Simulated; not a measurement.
## (GaAs)3(CuBr)1 [001] superlattice, started as zinc blende: phonons and vibrational spectra

Task: relax (GaAs)3(CuBr)1 [001] superlattice, started as zinc blende, then find its harmonic phonons.

Program: an electronic-structure code. Level of theory: DFT PBEsol, scalar-relativistic, plane waves, PAW. Results are calculated unless marked as measured.

The structure was built from a prototype and need not be the compound's stable phase.

## (1) Starting point

It takes space group Pmm2 (No. 25, orthorhombic). Conventional cell: a = 4.002 Å, b = 4.002 Å, c = 11.320 Å, α = 90.00°, β = 90.00°, γ = 90.00°. Nearest to As lie 4 Ga at 2.45 Å. As has 4 Ga at 2.45 Å nearest. As has 2 Ga at 2.45 Å and 2 Cu at 2.45 Å nearest. Nearest to Br lie 2 Ga at 2.45 Å and 2 Cu at 2.45 Å. Cu has 2 As at 2.45 Å and 2 Br at 2.45 Å nearest. Ga has 2 Br at 2.45 Å and 2 As at 2.45 Å nearest. Farther neighbours and most contacts between anions are not listed.

## (2) Coarse relaxation

The start is far from rest, so a relaxation with loose tolerances brings it close first.

Input file input.yaml:

```yaml
crystal:
  lattice:
    - [2.83, 2.83, 0.0]
    - [-2.83, 2.83, 0.0]
    - [0.0, 0.0, 11.32]
  atoms:
    - { symbol: As, position: [0.5, 0.0, 0.125] }
    - { symbol: As, position: [0.0, 0.5, 0.375] }
    - { symbol: As, position: [0.5, 0.0, 0.625] }
    - { symbol: Br, position: [0.0, 0.5, 0.875] }
    - { symbol: Cu, position: [0.5, 0.5, 0.75] }
    - { symbol: Ga, position: [0.0, 0.0, 0.0] }
    - { symbol: Ga, position: [0.5, 0.5, 0.25] }
    - { symbol: Ga, position: [0.0, 0.0, 0.5] }
kpoints:
  mp_grid: { grid: [6, 6, 2] }
hamiltonian:
  xc: pbesol
scf:
  occupations: { method: gaussian, width: 0.1 }
output:
  forces: true
  stress: true
  eigenvalues: true
relax:
  adjacent_minimum: "off"
  f_tol: 0.05
  max_steps: 80
  cell: { stress_tol: 0.5 }
```

The run is started by

```console
> dft run input.yaml --threads 8 --pin off --max-ram 14336MiB --backend cpu --events-out ev --progress --plain --runs-dir out
```

Numbers of over 12 decimals in the logs are rounded to 6 here.

Log:

```text
The last accepted step is kept in <dir> (removed where the run ends without a failure and the disk answers)
Engine: dft, x86_64-unknown-linux-gnu
Pseudopotentials: kind: paw
Pseudopotential: As, paw, valence charge 15, recommended cutoff 420 eV (normal), As.paw
Pseudopotential: Br, paw, valence charge 7, recommended cutoff 420 eV (normal), Br.paw
[...]
- [-2.878276, 2.878276, 0]
    - [0, 0, 11.424590]
  atoms:
    - { symbol: As, position: [0.5, 0, 0.130454] }
    - { symbol: As, position: [0, 0.5, 0.378546] }
    - { symbol: As, position: [0.5, 0, 0.625645] }
    - { symbol: Br, position: [0, 0.5, 0.872170] }
    - { symbol: Cu, position: [0.500000, 0.500000, 0.718751] }
    - { symbol: Ga, position: [0, 0, 0.010988] }
    - { symbol: Ga, position: [0.500000, 0.500000, 0.258251] }
    - { symbol: Ga, position: [0, 0, 0.505196] }
[key lines of the parts left out:]
SCF converged after 6 iterations
Free energy (F): -34995.211095 eV
Fermi energy:    8.130946 eV
P = ⅓ Tr σ = -0.0402 GPa (-0.402 kbar)
```

Elapsed: 43 s, on 8 threads of Intel Xeon Platinum 8259CL at 2.50GHz (Skylake/Cascade Lake), shared host; peak memory 1 GiB; 5.2 min of CPU time.

This run has no spin polarisation, although Cu can carry a moment.

Step by step:

```csv
step,energy less that of the first step (eV),largest force component (eV/Å),pressure (GPa),volume (Å³)
1,0.0000,1.2569,0.62,181.32
2,-0.2348,0.6674,0.35,182.73
3,-0.2999,0.1801,0.15,184.65
4,-0.3105,0.1126,-0.12,186.33
5,-0.3132,0.0419,-0.04,186.23
6*,-0.3142,0.0416,-0.04,186.23
```

Relaxation steps marked * repeat the geometry before them on a plane-wave basis chosen anew for their cell, so energy and pressure can jump there.

The run keeps the 4 symmetry operations that it works with, so distortions that break them were not tested.

```
conventional cell, symmetrised  before   after  change
                         a (Å)   4.002   4.005  +0.1 %
                         b (Å)   4.002   4.070  +1.7 %
                         c (Å)  11.320  11.425  +0.9 %
              volume (Å³/atom)   22.67   23.28  +2.7 %
```

The atoms that moved most (Å, as changes of fractional coordinates times the final cell):

| atom | dx | dy | dz | length |
| --- | --- | --- | --- | --- |
| Cu5 | 0.000 | 0.000 | -0.357 | 0.357 |
| Ga6 | 0.000 | 0.000 | 0.126 | 0.126 |
| Ga7 | 0.000 | 0.000 | 0.094 | 0.094 |
| As1 | 0.000 | 0.000 | 0.062 | 0.062 |
| Ga8 | 0.000 | 0.000 | 0.059 | 0.059 |
| As2 | 0.000 | 0.000 | 0.041 | 0.041 |
| Br4 | 0.000 | 0.000 | -0.032 | 0.032 |
| As3 | 0.000 | 0.000 | 0.007 | 0.007 |

Numbers from this step:

- pressure: -0.04018 GPa
- volume per atom: 23.28 Å³
- gap on the k-mesh: 0 eV

In this step the volume went from 22.67 to 23.28 Å³/atom.

## (3) Bringing the structure to rest

The cell and atoms are relaxed, since residual forces and stress would shift the frequencies.

Input file input.yaml:

```yaml
crystal:
  lattice:
    - [2.831680051, 2.831680051, 0.0]
    - [-2.8782757314, 2.8782757314, 0.0]
    - [0.0, 0.0, 11.4245895928]
  atoms:
    - { symbol: As, position: [0.5, 0.0, 0.1304535586] }
    - { symbol: As, position: [0.0, 0.5, 0.3785463886] }
    - { symbol: As, position: [0.5, 0.0, 0.6256447221] }
    - { symbol: Br, position: [0.0, 0.5, 0.8721699591] }
    - { symbol: Cu, position: [0.5, 0.5, 0.7187511906] }
    - { symbol: Ga, position: [0.0, 0.0, 0.0109877713] }
    - { symbol: Ga, position: [0.5, 0.5, 0.2582505609] }
    - { symbol: Ga, position: [0.0, 0.0, 0.5051958488] }
kpoints:
  mp_grid: { grid: [10, 10, 4] }
hamiltonian:
  xc: pbesol
scf:
  occupations: { method: gaussian, width: 0.1 }
output:
  forces: true
  stress: true
  eigenvalues: true
  write_density: true
  write_potential: true
  elf: true
  volumetric_format: npy
relax:
  adjacent_minimum: "off"
  f_tol: 0.005
  max_steps: 80
  cell: { stress_tol: 0.05 }
```

Log:

```text
[...]
Crystal: 8 atoms, lattice volume = 186.229 Å³
Basis set: ecut = 420 eV, 3647 PW (Γ), exchange–correlation on 54×60×160 points (8 copies of the dense FFT grid, shifted against one another)
Bands: 66, of which v1, the nominal top of the filled ones, is band 55 counted from 1 (54 counted from 0)
Symmetry: 4 space group operations
[...]
k-points: 108 of 400 (time reversal used)
[...]
SCF iter   1: F=—  HF=-34995.229462 eV  |F-HF|=—  |Δ(HF+E_count)|=         —  Δρ=5.62e-3  dr2=7.57e-2  ethr=1.77e-3  ⟨swp⟩=6.1  Hψ=25111  notcnv=0  defer=11
[...]
SCF iter   8: F=-34995.212096 eV  HF=-34995.212096 eV  |F-HF|=4.27e-8  |Δ(HF+E_count)|=   8.10e-8  Δρ=6.04e-6  dr2=6.70e-8  ethr=9.09e-11  ⟨swp⟩=14.2  Hψ=55842  notcnv=0
SCF 1 converged in 8 iterations: F = -34995.212096 eV  dr2 = 6.70e-8
[...]
relax step   1: F+E_penalty+E_count = -34995.21209565 eV  Δ(F+E_penalty+E_count) = +0.000e0 eV  max|allowed force component| = 3.718e-2 eV/Å  Δτ_max = 0.0000 Å  P = -0.080 GPa  Ω = 186.229 Å³  (8 SCF iters, dr2 threshold 1.00e-7 eV, accepted)
Crystal: 8 atoms, lattice volume = 185.959 Å³
Basis set: ecut = 420 eV, 3639 PW (Γ), exchange–correlation on 54×60×160 points (8 copies of the dense FFT grid, shifted against one another)
[...]
SCF iter   6: F=-34995.213739 eV  HF=-34995.213739 eV  |F-HF|=8.08e-8  |Δ(HF+E_count)|=   1.97e-8  Δρ=6.44e-6  dr2=1.04e-7  ethr=9.78e-11  ⟨swp⟩=9.8  Hψ=47899  notcnv=0
SCF 2 converged in 6 iterations: F = -34995.213739 eV  dr2 = 1.04e-7
relax step   2: F+E_penalty+E_count = -34995.21373859 eV  Δ(F+E_penalty+E_count) = -1.643e-3 eV  max|allowed force component| = 3.222e-2 eV/Å  Δτ_max = 0.0083 Å  P = -0.025 GPa  Ω = 185.959 Å³  energy of the carried Pulay correction = +5.366e-5 eV  (6 SCF iters, dr2 threshold 1.08e-7 eV, accepted)
Crystal: 8 atoms, lattice volume = 185.889 Å³
Basis set: ecut = 420 eV, 3637 PW (Γ), exchange–correlation on 54×60×160 points (8 copies of the dense FFT grid, shifted against one another)
[...]
SCF iter   6: F=-34995.214147 eV  HF=-34995.214147 eV  |F-HF|=3.64e-8  |Δ(HF+E_count)|=   2.53e-9  Δρ=4.85e-6  dr2=4.93e-8  ethr=5.90e-11  ⟨swp⟩=8.6  Hψ=47453  notcnv=0
SCF 3 converged in 6 iterations: F = -34995.214147 eV  dr2 = 4.93e-8
relax step   3: F+E_penalty+E_count = -34995.21414704 eV  Δ(F+E_penalty+E_count) = -4.084e-4 eV  max|allowed force component| = 1.694e-2 eV/Å  Δτ_max = 0.0051 Å  P = -0.008 GPa  Ω = 185.889 Å³  energy of the carried Pulay correction = +6.744e-5 eV  (6 SCF iters, dr2 threshold 6.49e-8 eV, accepted)
[...]
relax step   4: F+E_penalty+E_count = -34995.21418330 eV  Δ(F+E_penalty+E_count) = -3.627e-5 eV  max|allowed force component| = 8.063e-3 eV/Å  Δτ_max = 0.0023 Å  P = +0.001 GPa  Ω = 185.887 Å³  energy of the carried Pulay correction = +6.789e-5 eV  (6 SCF iters, dr2 threshold 1.79e-8 eV, accepted)
[...]
relax step   5: F+E_penalty+E_count = -34995.21418886 eV  Δ(F+E_penalty+E_count) = -5.562e-6 eV  max|allowed force component| = 2.880e-3 eV/Å  Δτ_max = 0.0041 Å  P = -0.002 GPa  Ω = 185.964 Å³  energy of the carried Pulay correction = +5.253e-5 eV  (7 SCF iters, dr2 threshold 4.06e-9 eV, accepted)
[...]
SCF iter   6: F=-34995.214152 eV  HF=-34995.214152 eV  |F-HF|=2.91e-11  |Δ(HF+E_count)|=  8.73e-11  Δρ=8.61e-8  dr2=1.33e-11  ethr=1.00e-12  ⟨swp⟩=7.2  Hψ=36340  notcnv=0
SCF 6 converged in 6 iterations: F = -34995.214152 eV  dr2 = 1.33e-11
relax step   6: F+E_penalty+E_count = -34995.21415164 eV  Δ(F+E_penalty+E_count) = +3.722e-5 eV  max|allowed force component| = 2.906e-3 eV/Å  Δτ_max = 0.0000 Å  P = -0.002 GPa  Ω = 185.964 Å³  stress off target by 4.93e-3 GPa  SCF on the basis re-selected at this cell (its energy is not comparable with the rows above)  (6 SCF iters)
basis re-selected at this cell: Δ(F+E_penalty+E_count) = +3.722e-5 eV, ΔP = +0.000 GPa vs the last step (what re-selecting the basis moved, of the pressure what is left beyond the Pulay correction that the steps carried, after the strain that the cell walked since its last selection, with what the two solves' SCF thresholds leave and, on support functions, any second-order correction that the steps lacked; it is no m [...]
SCF converged after 6 iterations
Free energy (F): -34995.214152 eV
[...]
Internal energy: -34995.209465 eV  (E = F + TS)
E sigma→0 (E₀):  -34995.211808 eV
Entropy (-TS):   -0.004687 eV (-0.586 meV/atom)
Fermi energy:    8.010787 eV
[...]
--- Forces (eV/Å), atoms counted from 1 ---
  atom   1  As    -0.00000000     0.00000000     0.00048964
  atom   2  As    -0.00000000    -0.00000000     0.00003383
  atom   3  As     0.00000000    -0.00000000     0.00290551
  atom   4  Br    -0.00000000    -0.00000000    -0.00189523
  atom   5  Cu    -0.00000000     0.00000000    -0.00041733
  atom   6  Ga     0.00000000     0.00000000     0.00015520
  atom   7  Ga     0.00000000     0.00000000    -0.00068206
  atom   8  Ga     0.00000000     0.00000000    -0.00058973
  max |Σ_I F_I| component: 1.77e-7 eV/Å
--- Stress (GPa, compression-positive) ---
       -0.004918       0.000008      -0.000000
        0.000008      -0.004918       0.000000
       -0.000000       0.000000       0.003135
  P = ⅓ Tr σ = -0.0022 GPa (-0.022 kbar)
--- Band table (eV; the first three rows and the last of 108) ---
  k-point 0: bands = [... 51 lower, 6.3065, 7.1226, 7.3619, 7.5461, 8.2191, 8.7500, 8.8367, 9.6428, ... 7 higher]
  k-point 1: bands = [... 51 lower, 6.3609, 6.6381, 7.2768, 8.0764, 8.1386, 8.7251, 8.8567, 9.6249, ... 7 higher]
  k-point 2: bands = [... 51 lower, 6.4167, 6.4814, 7.1702, 8.0586, 8.4363, 8.6586, 8.9316, 9.5984, ... 7 higher]
  k-point 107: bands = [... 51 lower, 5.7942, 5.9017, 6.0676, 6.2165, 8.7412, 9.0009, 9.9457, 10.1250, ... 7 higher]
--- Relaxed structure (5 steps of the walk, 5 accepted, 1 SCFs on fresh bases) ---
[...]
cell:  # Å, volume = 185.9642 Å³
    - [2.828191, 2.828191, 0]
    - [-2.894941, 2.894941, 0]
    - [0, 0, 11.356669]
  atoms:
    - { symbol: As, position: [0.500000, 0, 0.130302] }
    - { symbol: As, position: [0, 0.500000, 0.378842] }
    - { symbol: As, position: [0.500000, 0, 0.626760] }
    - { symbol: Br, position: [0, 0.500000, 0.872771] }
    - { symbol: Cu, position: [0.500000, 0.500000, 0.717486] }
    - { symbol: Ga, position: [0, 0, 0.010342] }
    - { symbol: Ga, position: [0.500000, 0.500000, 0.257911] }
    - { symbol: Ga, position: [0, 0, 0.505586] }
```

Wall time 2.3 min (8 threads); peak memory 1.5 GiB.

The steps of the relaxation:

```csv
step,energy less that of the first step (eV),largest force component (eV/Å),pressure (GPa),volume (Å³)
1,0.0000,0.0372,-0.08,186.23
2,-0.0016,0.0322,-0.02,185.96
3,-0.0021,0.0169,-0.01,185.89
4,-0.0021,0.0081,0.00,185.89
5,-0.0021,0.0029,0.00,185.96
6*,-0.0021,0.0029,0.00,185.96
```

Relaxation steps marked * repeat the geometry before them on a plane-wave basis chosen anew for their cell, so energy and pressure can jump there.

Forces are held to the 4 operations that the run works with; a distortion that breaks them can't arise in this run.

| conventional cell, symmetrised | before | after | change |
| --- | --- | --- | --- |
| a (Å) | 4.005 | 4.000 | -0.1 % |
| b (Å) | 4.070 | 4.094 | +0.6 % |
| c (Å) | 11.425 | 11.357 | -0.6 % |
| volume (Å³/atom) | 23.28 | 23.25 | -0.1 % |

The atoms that moved most (Å, as changes of fractional coordinates times the final cell):

```
atom     dx     dy      dz  length
 Cu5  0.000  0.000  -0.014   0.014
 As3  0.000  0.000   0.013   0.013
 Ga6  0.000  0.000  -0.007   0.007
 Br4  0.000  0.000   0.007   0.007
```

The relaxed structure:

```cif
data_structure
_symmetry_space_group_name_H-M 'P 1'
_symmetry_Int_Tables_number 1
_cell_length_a 3.9997
_cell_length_b 4.0941
_cell_length_c 11.3567
_cell_angle_alpha 90.000
_cell_angle_beta 90.000
_cell_angle_gamma 90.000
_cell_volume 185.96
loop_
_atom_site_label
_atom_site_type_symbol
_atom_site_fract_x
_atom_site_fract_y
_atom_site_fract_z
_atom_site_occupancy
As1 As 0.50000 0.00000 0.13030 1
As2 As 0.00000 0.50000 0.37884 1
As3 As 0.50000 0.00000 0.62676 1
Br4 Br 0.00000 0.50000 0.87277 1
Cu5 Cu 0.50000 0.50000 0.71749 1
Ga6 Ga 0.00000 0.00000 0.01034 1
Ga7 Ga 0.50000 0.50000 0.25791 1
Ga8 Ga 0.00000 0.00000 0.50559 1
```

Numbers from this step:

| Property | Result |
| --- | --- |
| pressure | -0.002233 GPa |
| volume per atom | 23.25 Å³ |

Electrostatic potential energy in the ac plane at fractional y = 0.500, with atoms of As and Br and Cu and Ga within 0.2 Å of it. With pseudopotentials it is smooth inside the atoms' cores, unlike the true potential.

Ten even steps from '0' (-47 eV) to '9' (12 eV), each cell a mean:
```
88999999999988
12689999999842
00168999998500
00279999998610
45789887889864
99997421258999
99996100037999
99997411258999
99999877899999
99999999999999
99999999999999
99999999999999
78899999999988
77689999999767
99668999998679
98678877888668
67787555567876
99986555557899
99987555557999
99998877789999
99999999999999
99999999999999
99999999999999
99999999999999
```
Columns run along a (4.0 Å; values clipped at the 3rd and 97th percentile), rows up along c (11.4 Å). Atoms in or near the plane, at fractional coordinates: As at (0.00, 0.38), Br at (0.00, 0.87), Cu at (0.50, 0.72), Ga at (0.50, 0.26).

Valence density in the ac plane at fractional y = 0.500, with atoms of As and Br and Cu and Ga within 0.2 Å of it. It is the smooth field of the valence electrons, not physical close to the nuclei.

Ten steps, logarithmic in the rise over the least value, from '_' (0 e/Å³) to '@' (47 e/Å³), each cell a mean:
```
....____________________....
::::::..______________..::::
..::::::..__________..::::..
..::::....__________..::::::
::::....____......____....::
________..--++**++::..______
________::**%%@@%%==..______
________..==**##**--..______
__________........__________
____________________________
____________________________
____________________________
....______________________..
++==::..______________..::==
%%##==....__________..::++##
##++--................::==**
::........::==++==::......::
______....==%%@@##--....____
________..--++**++::..______
____________......__________
____________________________
____________________________
____________________________
____________________________
```
Columns run along a (4.0 Å), rows up along c (11.4 Å). Atoms in or near the plane, at fractional coordinates: As at (0.00, 0.38), Br at (0.00, 0.87), Cu at (0.50, 0.72), Ga at (0.50, 0.26).

ELF in the ac plane at fractional y = 0.500, with atoms of As and Br and Cu and Ga within 0.2 Å of it. It is the smooth field of the valence electrons, not physical close to the nuclei.

Values, 24 rows by 14 columns, each cell a mean:
```
0.74 0.71 0.63 0.49 0.28 0.09 0.03 0.01 0.03 0.14 0.34 0.53 0.67 0.72
0.63 0.74 0.83 0.79 0.62 0.29 0.07 0.03 0.10 0.41 0.69 0.81 0.82 0.70
0.04 0.21 0.75 0.87 0.75 0.40 0.11 0.05 0.16 0.54 0.81 0.87 0.59 0.13
0.17 0.40 0.82 0.86 0.63 0.26 0.11 0.09 0.13 0.38 0.72 0.87 0.71 0.31
0.80 0.84 0.80 0.56 0.26 0.13 0.14 0.15 0.13 0.15 0.34 0.65 0.83 0.83
0.57 0.50 0.32 0.17 0.14 0.21 0.32 0.38 0.29 0.18 0.14 0.20 0.38 0.53
0.11 0.11 0.12 0.15 0.19 0.33 0.66 0.83 0.57 0.26 0.18 0.14 0.12 0.11
0.04 0.06 0.14 0.18 0.20 0.25 0.38 0.46 0.34 0.22 0.19 0.18 0.11 0.05
0.02 0.05 0.11 0.18 0.20 0.20 0.20 0.20 0.20 0.20 0.20 0.16 0.08 0.04
0.02 0.03 0.05 0.09 0.14 0.18 0.20 0.20 0.19 0.17 0.12 0.08 0.04 0.03
0.07 0.06 0.05 0.04 0.05 0.07 0.08 0.09 0.08 0.06 0.04 0.04 0.05 0.06
0.38 0.34 0.23 0.13 0.06 0.03 0.02 0.02 0.02 0.03 0.07 0.15 0.27 0.35
0.65 0.63 0.55 0.41 0.23 0.08 0.03 0.02 0.04 0.12 0.28 0.46 0.59 0.64
0.47 0.54 0.61 0.57 0.46 0.24 0.10 0.07 0.12 0.31 0.50 0.59 0.60 0.52
0.21 0.25 0.52 0.63 0.61 0.44 0.28 0.22 0.31 0.51 0.63 0.62 0.43 0.22
0.28 0.38 0.61 0.72 0.67 0.44 0.31 0.28 0.33 0.52 0.70 0.70 0.54 0.34
0.59 0.64 0.72 0.67 0.44 0.25 0.16 0.12 0.17 0.31 0.51 0.71 0.70 0.62
0.53 0.56 0.58 0.44 0.29 0.13 0.05 0.10 0.05 0.19 0.33 0.49 0.59 0.55
0.22 0.26 0.32 0.30 0.27 0.20 0.11 0.08 0.12 0.23 0.27 0.31 0.30 0.25
0.05 0.07 0.13 0.21 0.24 0.25 0.24 0.24 0.24 0.25 0.24 0.19 0.11 0.06
0.02 0.02 0.05 0.10 0.16 0.21 0.24 0.25 0.23 0.20 0.14 0.08 0.04 0.02
0.01 0.02 0.02 0.04 0.06 0.09 0.11 0.12 0.10 0.08 0.05 0.03 0.02 0.02
0.05 0.04 0.03 0.03 0.03 0.03 0.04 0.04 0.03 0.03 0.02 0.03 0.04 0.05
0.29 0.26 0.18 0.10 0.05 0.02 0.01 0.01 0.02 0.03 0.06 0.12 0.21 0.27
```
Columns run along a (4.0 Å), rows up along c (11.4 Å). Atoms in or near the plane, at fractional coordinates: As at (0.00, 0.38), Br at (0.00, 0.87), Cu at (0.50, 0.72), Ga at (0.50, 0.26).

In this step the volume went from 23.28 to 23.25 Å³/atom.

## (4) Tight relaxation

Phonons need a cell at rest on their own settings, so the relaxation is repeated with tight tolerances on forces and stress, using the mesh and the filling of the phonon run that follows.

Input file input.yaml:

```yaml
crystal:
  lattice:
    - [2.8281910041, 2.8281910041, 0.0]
    - [-2.8949407524, 2.8949407524, 0.0]
    - [0.0, 0.0, 11.3566694247]
  atoms:
    - { symbol: As, position: [0.5, 0.0, 0.1303021913] }
    - { symbol: As, position: [0.0, 0.5, 0.3788419027] }
    - { symbol: As, position: [0.5, 0.0, 0.6267595181] }
    - { symbol: Br, position: [0.0, 0.5, 0.8727710731] }
    - { symbol: Cu, position: [0.5, 0.5, 0.717486147] }
    - { symbol: Ga, position: [0.0, 0.0, 0.0103415023] }
    - { symbol: Ga, position: [0.5, 0.5, 0.257911231] }
    - { symbol: Ga, position: [0.0, 0.0, 0.5055864345] }
kpoints:
  mp_grid: { grid: [12, 12, 4] }
hamiltonian:
  xc: pbesol
scf:
  occupations: { method: methfessel_paxton, width: 0.2 }
output:
  forces: true
  stress: true
  eigenvalues: true
relax:
  adjacent_minimum: "off"
  f_tol: 0.001
  max_steps: 60
  cell: { stress_tol: 0.01 }
```

Log:

```text
[...]
Crystal: 8 atoms, lattice volume = 185.964 Å³
Basis set: ecut = 420 eV, 3637 PW (Γ), exchange–correlation on 54×60×160 points (8 copies of the dense FFT grid, shifted against one another)
Bands: 66, of which v1, the nominal top of the filled ones, is band 55 counted from 1 (54 counted from 0)
Symmetry: 4 space group operations
[...]
- [2.827040, 2.827040, 0]
    - [-2.894679, 2.894679, 0]
    - [0, 0, 11.362747]
  atoms:
    - { symbol: As, position: [0.5, 0, 0.130268] }
    - { symbol: As, position: [0, 0.5, 0.378789] }
    - { symbol: As, position: [0.5, 0, 0.626710] }
    - { symbol: Br, position: [0, 0.5, 0.873035] }
    - { symbol: Cu, position: [0.5, 0.500000, 0.717487] }
    - { symbol: Ga, position: [0, 0, 0.010327] }
    - { symbol: Ga, position: [0.5, 0.500000, 0.257871] }
    - { symbol: Ga, position: [0, 0, 0.505513] }
[key lines of the parts left out:]
SCF converged after 6 iterations
Free energy (F): -34995.207607 eV
Fermi energy:    8.022999 eV
P = ⅓ Tr σ = -0.0003 GPa (-0.003 kbar)
```

It took 2.4 min on 8 threads; peak memory 1.8 GiB.

Little changed from the start: no atom moved by 0.005 Å and no cell edge by 0.1 %.

This step gave:

| Property | Result |
| --- | --- |
| pressure | -2.82e-4 GPa |

The largest force component left is 0.66 meV/Å and the pressure is 0.000 GPa, within the tolerances set. The cell now holds 23.25 Å³/atom.

(Continued in part 2 of 2.)

[Logs are printed without paths, hosts, clocks, repeated set-up lines and the standing remarks that a program may print on its own settings, such as how far it seeks lower states.]

[Hosts, paths, dates, database ids (printed as entryN), source tags and the programs' standing remarks are cut or masked in the printed files.]
